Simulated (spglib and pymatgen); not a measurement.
The cell below is in an arbitrary setting: basis, origin, orientation and order of atoms are not standard.

```cif
data_F12Gd12O6Se6
_chemical_formula_sum 'F12 Gd12 O6 Se6'
_space_group_name_H-M_alt 'P 1'
_space_group_IT_number 1
_cell_length_a 13.60613
_cell_length_b 14.12957
_cell_length_c 14.12956
_cell_angle_alpha 122.436
_cell_angle_beta 118.782
_cell_angle_gamma 15.644
loop_
_space_group_symop_operation_xyz
  'x, y, z'
loop_
_atom_site_label
_atom_site_type_symbol
_atom_site_fract_x
_atom_site_fract_y
_atom_site_fract_z
_atom_site_occupancy
F1 F 0.63861 0.08775 0.68551 1
F2 F 0.11599 0.43710 0.03486 1
F3 F 0.33041 0.08261 0.68037 1
F4 F 0.68310 0.62166 0.71942 1
F5 F 0.03759 0.48159 0.57935 1
F6 F 0.49854 0.87333 0.47109 1
F7 F 0.03245 0.79493 0.89269 1
F8 F 0.32527 0.39595 0.99371 1
F9 F 0.86432 0.00421 0.10197 1
F10 F 0.24687 0.44044 0.53820 1
F11 F 0.72425 0.78979 0.88755 1
F12 F 0.67976 0.25588 0.85364 1
Gd1 Gd 0.66490 0.89983 0.49759 1
Gd2 Gd 0.87596 0.45530 0.55306 1
Gd3 Gd 0.22037 0.63330 0.73106 1
Gd4 Gd 0.69796 0.97771 0.07547 1
Gd5 Gd 0.82915 0.30666 0.90442 1
Gd6 Gd 0.44704 0.29105 0.38881 1
Gd7 Gd 0.81354 0.20438 0.30214 1
Gd8 Gd 0.48690 0.42224 0.02000 1
Gd9 Gd 0.54932 0.67316 0.27092 1
Gd10 Gd 0.53371 0.57088 0.66864 1
Gd11 Gd 0.91582 0.58649 0.18425 1
Gd12 Gd 0.14249 0.24424 0.84200 1
O1 O 0.41686 0.61614 0.21390 1
O2 O 0.50406 0.10157 0.19933 1
O3 O 0.94600 0.26140 0.35916 1
O4 O 0.01863 0.17420 0.77196 1
O5 O 0.85880 0.77597 0.37373 1
O6 O 0.34423 0.70334 0.80110 1
Se1 Se 0.91883 0.98288 0.58064 1
Se2 Se 0.21294 0.20137 0.29913 1
Se3 Se 0.14992 0.67617 0.27393 1
Se4 Se 0.44403 0.89466 0.99242 1
Se5 Se 0.22554 0.90726 0.50502 1
Se6 Se 0.13732 0.97028 0.06804 1
```

Q: What is the symmetry of this crystal? Give space group, standard cell and sites.

A: Hexagonal, point group 6/m, Pearson symbol hP36; the primitive cell holds 36 atoms. Sites, in one of the equivalent choices of origin:

Space group P6₃/m (No. 176); a = 13.6061 Å, b = 13.6061 Å, c = 3.8102 Å, α = 90.00°, β = 90.00°, γ = 120.00°

```json
[
 {"atom": "Gd", "site": "6h", "symmetry": "m..", "x": "0.1179", "y": "0.6023", "z": "0.2500"},
 {"atom": "Gd", "site": "6h", "symmetry": "m..", "x": "0.0555", "y": "0.2889", "z": "0.2500"},
 {"atom": "Se", "site": "6h", "symmetry": "m..", "x": "0.4874", "y": "0.2815", "z": "0.2500"},
 {"atom": "O", "site": "6h", "symmetry": "m..", "x": "0.4274", "y": "0.0146", "z": "0.2500"},
 {"atom": "F", "site": "6h", "symmetry": "m..", "x": "0.2072", "y": "0.1062", "z": "0.2500"},
 {"atom": "F", "site": "6h", "symmetry": "m..", "x": "0.2483", "y": "0.3154", "z": "0.2500"}
]
```

The structure is the DFT-relaxed one (GGA, GGA+U or r2SCAN) of Materials Project entry mp-1194754. By spglib and pymatgen, symprec 0.01 Å.
